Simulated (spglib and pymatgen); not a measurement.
Film: Ce2Si3Rh, P6/mmm (No. 191), a = b = 8.2136 Å, c = 4.2103 Å, α = β = 90.00°, γ = 120.00°.

Substrate: Si, Fd-3m, origin choice 1 (No. 227), a = b = c = 5.4437 Å, α = β = γ = 90.00°; face (111).

Question: Find a small coincidence cell for low-index faces of Ce2Si3Rh on Si (111), and its misfit.

Answer: This is not unique; one that fits is lattice matching after Zur and McGill, cells up to 250 Å², about 3 % in length and 1 % in angle, strain as put on the film; geometry alone, chemistry at the interface ignored.

| film face | film meshes | substrate meshes | area (Å²) | side 1 (Å) | side 2 (Å) | angle (°) | strain 1 (%) | strain 2 (%) |
|---|---|---|---|---|---|---|---|---|
| (001) | 3 | 13 | 166.8 | 13.88 | 13.88 | 60.0 | -2.4 | -2.4 |
| (100) | none | – | – | – | – | – | – | – |
| (110) | none | – | – | – | – | – | – | – |
| (101) | none | – | – | – | – | – | – | – |

Si: The structure is the DFT-relaxed one (GGA, GGA+U or r2SCAN) of Materials Project entry mp-149.

The structure is the DFT-relaxed one (GGA, GGA+U or r2SCAN) of Materials Project entry mp-31163. Analysis: spglib and pymatgen, 0.01 Å.
